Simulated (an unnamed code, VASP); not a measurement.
# TiAlGe (TiAlGe in the AlB2 type) in two plane-wave programs, part 2 of 2

Wanted: the spread between two codes on one cell, functional and k mesh. The cell is generated by rule, not measured, and may not be a known phase. The cell is taken from a series of runs on this material, whose earlier steps may have relaxed, scaled, displaced or heated it; both programs get it as it stands.

VASP 6.6.1 and the unnamed code.

So far: The structure; VASP: relaxation of cell and atoms, PBEsol, pair 1; the unnamed code: relaxation of cell and atoms, PBEsol, pair 1; Differences.

**5. VASP: relaxation of cell and atoms, PBEsol, pair 2**

Level of this step: PBEsol; plane waves and PAW (Ti_sv, Al, Ge_d); invented cell (VASP).

The relaxed volume is the usual yardstick between codes: in a stiff, nearly cubic crystal its relative difference is about their pressure difference at one cell divided by the bulk modulus.

INCAR

```
SYSTEM = TiAlGe
PREC = Accurate
ENCUT = 500
EDIFF = 1E-07
NELM = 120
ISMEAR = 1
SIGMA = 0.2
LREAL = .FALSE.
ALGO = Normal
GGA = PS
NBANDS = 20
LASPH = .TRUE.
LORBIT = 11
LWAVE = .FALSE.
LCHARG = .FALSE.
ISIF = 3
IBRION = 2
NSW = 80
EDIFFG = -0.005
GGA_COMPAT = .FALSE.
NELMIN = 4
KPAR = 2
```

POSCAR

```
TiAlGe
1.0
    4.4706740000      0.0000000000      0.0000000000
   -2.2353370000      3.8717170000      0.0000000000
    0.0000000000      0.0000000000      2.7033040000
Ti Al Ge
1 1 1
Direct
    0.0000000000      0.0000000000      0.0000000000
    0.3333333764      0.6666667528      0.5000000000
    0.6666666236      0.3333332472      0.5000000000
```

KPOINTS

```
Automatic mesh
0
Gamma
9 9 12
0 0 0
```

Potentials, in the order of the species: Ti_sv, Al and Ge_d (PBE family, release 64).

The run is started by

```sh
$ mpirun -np 2 vasp_std
```

Numbers of over 12 decimals in the logs are rounded to 6 here.

What it wrote:

```text
[banner, memory and clock lines left out]
running    2 mpi-ranks, on    1 nodes
[...]
[... a notice as in an earlier step ...]

 LDA part: xc-table for (Slater+PW92), standard interpolation
 POSCAR, INCAR and KPOINTS ok, starting setup
[...]
entering main loop
       N       E                     dE             d eps       ncg     rms          rms(c)
DAV:   1     0.231884775984E+03    0.23188E+03   -0.13996E+04  3652   0.292E+03
DAV:   2     0.844988011992E+01   -0.22343E+03   -0.21798E+03  3388   0.605E+02
DAV:   3    -0.184186857557E+02   -0.26869E+02   -0.26228E+02  3840   0.150E+02
DAV:   4    -0.199363005362E+02   -0.15176E+01   -0.14997E+01  5188   0.338E+01
[...]
DAV:  14    -0.180815157475E+02   -0.40806E-06   -0.12192E-06  4824   0.109E-02    0.242E-03
DAV:  15    -0.180815156262E+02    0.12134E-06   -0.87951E-08  2716   0.313E-03    0.138E-03
DAV:  16    -0.180815156792E+02   -0.53034E-07   -0.43158E-08  2088   0.192E-03
   1 F= -.18081516E+02 E0= -.18079854E+02  d E =-.180815E+02
[... from here on, the cycles between the ionic steps are left out ...]
   2 F= -.18082584E+02 E0= -.18080810E+02  d E =-.106816E-02
   3 F= -.18082669E+02 E0= -.18080860E+02  d E =-.115372E-02
   4 F= -.18082670E+02 E0= -.18080858E+02  d E =-.115478E-02
   5 F= -.18082670E+02 E0= -.18080855E+02  d E =-.115458E-02
   6 F= -.18082671E+02 E0= -.18080869E+02  d E =-.411615E-06
   7 F= -.18082674E+02 E0= -.18080865E+02  d E =-.354101E-05
[...]
reached required accuracy - stopping structural energy minimisation
```

From OUTCAR (step 5):

```text
  Total        0.0029434      0.0029434     -0.0027784      0.0000000      0.0000000      0.0000000
  in kB        0.1008909      0.1008909     -0.0952361      0.0000000      0.0000000      0.0000000
  external PRESSURE =       0.0355152 kB  Pullay stress =       0.0000000 kB

 POSITION                                       TOTAL-FORCE (eV/Angst)
 -----------------------------------------------------------------------------------
      0.00000     -0.00000      2.71844        -0.000000     -0.000000     -0.000000
      0.00000      2.57257      1.35922        -0.000000     -0.000000     -0.000000
      2.22791      1.28629      1.35922         0.000000      0.000000      0.000000
 -----------------------------------------------------------------------------------
    total drift:                                0.000001      0.000230      0.000000

  FREE ENERGIE OF THE ION-ELECTRON SYSTEM (eV)
  ---------------------------------------------------
  free  energy   TOTEN  =       -18.0826737960 eV

  energy  without entropy=      -18.0772472849  energy(sigma->0) =      -18.08086496

[... 1 part as in an earlier step ...]

[... 3 further parts left out ...]
[key lines of the parts left out:]
E-fermi :   9.0018
```

**6. The unnamed code: relaxation of cell and atoms, PBEsol, pair 2**

The same cell, functional, mesh and smearing now go to the unnamed code, which takes its cutoff from its data sets.

The cell is taken from a series of runs on this material, whose earlier steps may have relaxed, scaled, displaced or heated it; both programs get it as it stands.

input.yaml

```yaml
crystal:
  lattice:
    - [4.4706735265, 0.0, 0.0]
    - [-2.2353367632, 3.871716846, 0.0]
    - [0.0, 0.0, 2.7033037178]
  atoms:
    - { symbol: Ti, position: [0.0, 0.0, 0.0] }
    - { symbol: Al, position: [0.3333333333, 0.6666666667, 0.5] }
    - { symbol: Ge, position: [0.6666666667, 0.3333333333, 0.5] }
kpoints:
  mp_grid: { grid: [9, 9, 12] }
hamiltonian:
  xc: pbesol
  pseudopotentials: { kind: paw, paw: { folder: soft_1 }, xc_functional: pbe }
scf:
  occupations: { method: methfessel_paxton, width: 0.2 }
output:
  forces: true
  stress: true
  eigenvalues: true
relax:
  adjacent_minimum: "off"
  f_tol: 0.001
  max_steps: 60
  cell: { stress_tol: 0.01 }
```

The run is started by

```sh
$ dft run input.yaml --threads 4 --pin off --max-ram 12288MiB --backend cpu --events-out ev --progress --plain --runs-dir out
```

What it wrote:

```text
[...]
Crystal: 3 atoms, lattice volume = 46.792 Å³
Basis set: ecut = 420 eV, 939 PW (Γ), exchange–correlation on 60×60×40 points (8 copies of the dense FFT grid, shifted against one another)
Bands: 19, of which v1, the nominal top of the filled ones, is band 15 counted from 1 (14 counted from 0)
Symmetry: 12 space group operations
[...]
k-points: 84 of 972 (time reversal used)
[...]
--- Relaxed structure (5 steps of the walk, 5 accepted, 1 SCFs on fresh bases) ---
[...]
cell:  # Å, volume = 46.7144 Å³
    - [4.455619, -2.8770473179022418e-11, 0.0]
    - [-2.227810, 3.858680, 0.0]
    - [0.0, 0.0, 2.717088]
  atoms:
    - { symbol: Ti, position: [0, 0, 0.0] }
    - { symbol: Al, position: [0.333333, 0.666667, 0.500000] }
    - { symbol: Ge, position: [0.666667, 0.333333, 0.500000] }
[key lines of the parts left out:]
SCF converged after 6 iterations
Free energy (F): -7252.675723 eV
Fermi energy:    12.526534 eV
P = ⅓ Tr σ = 0.0002 GPa (0.002 kbar)
```

The job ended after 14 s (4 threads of Arm Neoverse V1, shared host; peak memory 0.44 GiB).

**7. Side by side**

Compared:

| quantity | unnamed code | VASP | difference |
| --- | --- | --- | --- |
| volume (Å³) | 46.71 | 46.74 | -0.06 % |
| edge a after relaxation, in the typed setting (Å) | 4.456 | 4.456 | +0.00 % |
| edge c after relaxation, in the typed setting (Å) | 2.717 | 2.718 | -0.05 % |

**8. VASP: zone-centre phonons, PBEsol**

Second derivatives magnify differences that forces hide, and they need a tight electronic threshold.

INCAR

```
SYSTEM = TiAlGe
PREC = Accurate
ENCUT = 500
EDIFF = 1E-08
NELM = 120
ISMEAR = 1
SIGMA = 0.2
LREAL = .FALSE.
ALGO = Normal
GGA = PS
NBANDS = 20
LASPH = .TRUE.
LORBIT = 11
LWAVE = .FALSE.
LCHARG = .FALSE.
ISIF = 2
IBRION = 8
GGA_COMPAT = .FALSE.
KPAR = 2
```

POSCAR

```
TiAlGe
1.0
    4.4556194309      0.0000000000      0.0000000000
   -2.2278097154      3.8586796168      0.0000000000
    0.0000000000      0.0000000000      2.7170876516
Ti Al Ge
1 1 1
Direct
    0.0000000000      0.0000000000      0.0000000000
    0.3333333333      0.6666666667      0.5000000000
    0.6666666667      0.3333333333      0.5000000000
```

KPOINTS

```
Automatic mesh
0
Gamma
4 4 6
0 0 0
```

The run is started by

```sh
$ mpirun -np 2 vasp_std
```

What it wrote:

```text
[... set-up lines as in an earlier step ...]
 entering main loop
       N       E                     dE             d eps       ncg     rms          rms(c)
DAV:   1     0.235790671891E+03    0.23579E+03   -0.14233E+04   684   0.295E+03
DAV:   2     0.904494913595E+01   -0.22675E+03   -0.22108E+03   640   0.619E+02
DAV:   3    -0.184073704488E+02   -0.27452E+02   -0.26752E+02   728   0.151E+02
DAV:   4    -0.199668626759E+02   -0.15595E+01   -0.15494E+01  1000   0.346E+01
[...]
DAV:  15    -0.180816498976E+02    0.28905E-07   -0.77341E-08   864   0.269E-03    0.270E-03
DAV:  16    -0.180816499341E+02   -0.36503E-07   -0.11020E-07   788   0.309E-03    0.528E-04
DAV:  17    -0.180816499420E+02   -0.79062E-08   -0.44434E-09   424   0.635E-04
   1 F= -.18081650E+02 E0= -.18080816E+02  d E =-.250291E-02
 Linear response reoptimize wavefunctions to high precision
DAV:   1    -0.180816499473E+02   -0.52341E-08   -0.18642E-09   616   0.366E-04
DAV:   2    -0.180816499472E+02    0.47294E-10   -0.23936E-10   380   0.158E-04
 Linear response DOF=           6
 Linear response progress:
[...]
RMM:  18    -0.201740589245E+00   -0.71787E-09   -0.22722E-07  3947   0.214E-04    0.195E-05
RMM:  19    -0.201740586600E+00    0.26451E-08   -0.17747E-07  4055   0.182E-04    0.211E-05
RMM:  20    -0.201740593356E+00   -0.67563E-08   -0.15321E-07  4018   0.161E-04    0.188E-05
 first order change of Fermi-energy   0.27322E-04
 force on displaced ion       3 direction 1 :  -6.016   0.000   0.000
 Linear response progress:
  Degree of freedom:   6/  6
       N       E                     dE             d eps       ncg     rms          rms(c)
RMM:   1    -0.177385432232E+00   -0.17739E+00    0.84068E+00   874   0.535E+01
RMM:   2    -0.182322531321E+00   -0.49371E-02   -0.84189E-03  1365   0.598E-01    0.410E-02
RMM:   3    -0.182322844749E+00   -0.31343E-06   -0.51496E-04  1484   0.184E-01    0.249E-02
RMM:   4    -0.182348786803E+00   -0.25942E-04   -0.78546E-05  1588   0.643E-02    0.301E-03
[...]
RMM:  17    -0.182332198042E+00   -0.87107E-09   -0.11120E-07  1645   0.177E-04    0.710E-06
RMM:  18    -0.182332190265E+00    0.77768E-08   -0.12150E-07  1677   0.154E-04    0.375E-06
RMM:  19    -0.182332190131E+00    0.13375E-09   -0.94975E-08  1629   0.136E-04    0.841E-06
 first order change of Fermi-energy  -0.44205E-03
 force on displaced ion       3 direction 3 :   0.000   0.000  -0.699
 Linear response finished
```

OUTCAR, selected parts (step 8):

```text
  Total        0.1418301      0.1418301     -0.3861356      0.0000000     -0.0000000     -0.0000000
  in kB        4.8643930      4.8643930    -13.2434158      0.0000000     -0.0000000     -0.0000000
  external PRESSURE =      -1.1715432 kB  Pullay stress =       0.0000000 kB

 POSITION                                       TOTAL-FORCE (eV/Angst)
 -----------------------------------------------------------------------------------
      0.00000      0.00000      0.00000        -0.000000     -0.000000      0.000000
     -0.00000      2.57245      1.35854        -0.000000      0.000000      0.000000
      2.22781      1.28623      1.35854         0.000000     -0.000000      0.000000
 -----------------------------------------------------------------------------------
    total drift:                                0.000004     -0.000002      0.000000

[... 2 further parts left out ...]
```

**9. The unnamed code: zone-centre phonons, PBEsol**

The same cell, functional, mesh and smearing now go to the unnamed code, which takes its cutoff from its data sets.

The cell is taken from a series of runs on this material, whose earlier steps may have relaxed, scaled, displaced or heated it; both programs get it as it stands.

input.yaml

```yaml
crystal:
  lattice:
    - [4.4556194309, 0.0, 0.0]
    - [-2.2278097154, 3.8586796168, 0.0]
    - [0.0, 0.0, 2.7170876516]
  atoms:
    - { symbol: Ti, position: [0.0, 0.0, 0.0] }
    - { symbol: Al, position: [0.3333333333, 0.6666666667, 0.5] }
    - { symbol: Ge, position: [0.6666666667, 0.3333333333, 0.5] }
kpoints:
  mp_grid: { grid: [4, 4, 6] }
hamiltonian:
  xc: pbesol
  pseudopotentials: { kind: paw, paw: { folder: soft_1 }, xc_functional: pbe }
scf:
  occupations: { method: methfessel_paxton, width: 0.2 }
output:
  eigenvalues: true
phonons:
  method: dfpt
  qmesh: [2, 2, 2]
  temperatures: { t_max: 1000, t_step: 50 }
  qpath:
    path:
      - [[0.0, 0.0, 0.0], [0.5, 0.0, 0.0], [0.33333333, 0.33333333, 0.0], [0.0, 0.0, 0.0], [0.0, 0.0, 0.5], [0.5, 0.0, 0.5], [0.33333333, 0.33333333, 0.5], [0.0, 0.0, 0.5]]
      - [[0.5, 0.0, 0.5], [0.5, 0.0, 0.0]]
      - [[0.33333333, 0.33333333, 0.5], [0.33333333, 0.33333333, 0.0]]
    npoints: 10
```

The run is started by

```sh
$ dft run input.yaml --threads 4 --pin off --max-ram 12288MiB --backend cpu --events-out ev --progress --plain --runs-dir out
```

What it wrote:

```text
[...]
Crystal: 3 atoms, lattice volume = 46.714 Å³
Basis set: ecut = 420 eV, 939 PW (Γ), exchange–correlation on 60×60×40 points (8 copies of the dense FFT grid, shifted against one another)
Bands: 19, of which v1, the nominal top of the filled ones, is band 15 counted from 1 (14 counted from 0)
Symmetry: 12 space group operations
k-points: 16 of 96 (time reversal used)
[...]
largest difference from the sums on the solved wave vectors: F 5.51e-2 eV, S 8.45e-5 and C_V 2.94e-5 eV/K
  zero-point energy: 0.106506 eV/cell   skipped modes (ω ≤ 0): 20, of them read as no rigid motion or as one in doubt: 17 (3.320e-2 modes/cell left out, lowest -24.77 cm⁻¹)   left out of the sums: 3.74e-3 of the cell's modes: C_V's classical limit lies that fraction below 3 k_B per atom; for a crystal, a wire or a layer, F and S can be off by more, and a phonons.interpolated_qmesh denser along its periods is the remedy for the sampling
[key lines of the parts left out:]
SCF converged after 10 iterations
Free energy (F): -7252.674694 eV
Fermi energy:    12.620838 eV
```

Elapsed: 24 s, on 4 threads of Arm Neoverse V1, shared host; peak memory 0.5 GiB.

**10. Side by side**

What differs besides the data sets and the points named for the pairs above, as far as they apply: VASP's run holds the zone centre alone. Total energies have different zeros and are not compared.

Compared:

| quantity | unnamed code | VASP | difference |
| --- | --- | --- | --- |
| optical mode 1 (cm⁻¹) | 70.2 | 71.2 | -1.54 % |
| optical mode 2 to 3 (cm⁻¹) | 156.6 | 157.4 | -0.52 % |
| optical mode 4 (cm⁻¹) | 186.3 | 186.8 | -0.30 % |
| optical mode 5 to 6 (cm⁻¹) | 288.4 | 289.0 | -0.22 % |

Modes are paired by rising frequency, not by their patterns, so a pair may set unlike modes beside each other; they are those without the splitting of longitudinal modes.

**11. Results**

```
difference in volume (relaxation of cell and atoms, PBEsol, pair 1)                                                  : -0.053 %
difference in volume (relaxation of cell and atoms, PBEsol, pair 2)                                                  : -0.059 %
r.m.s. difference of the optical zone-centre modes, each program's sorted by frequency (zone-centre phonons, PBEsol) : 0.78 cm⁻¹
difference in optical mode 1 (zone-centre phonons, PBEsol)                                                           : -1.5 %
```

The difference in volume is -0.059 % (relaxation of cell and atoms, PBEsol, pair 2), within the 1.2 % picked in this series as the mark of a large difference, as far as the stopping tolerances let one tell. Among the rows given in per cent, the largest difference of the zone-centre phonons, PBEsol pair is in optical mode 1, -1.5 %. 1 further pair of this series is not shown here. Such differences can come from data sets, numerical settings and the points named under the comparisons, not from the functional's error against experiment.

[Lines on the potential files, build, host, timing and source positions are cut from VASP's logs without a mark.]

[Logs are printed without paths, hosts, clocks, repeated set-up lines and the standing remarks that a program may print on its own settings, such as how far it seeks lower states.]

[Hosts, paths, dates, database ids (printed as entryN), source tags and the programs' standing remarks are cut or masked in the printed files.]

[VASP runs that did not converge can be left out without a line of their own.]
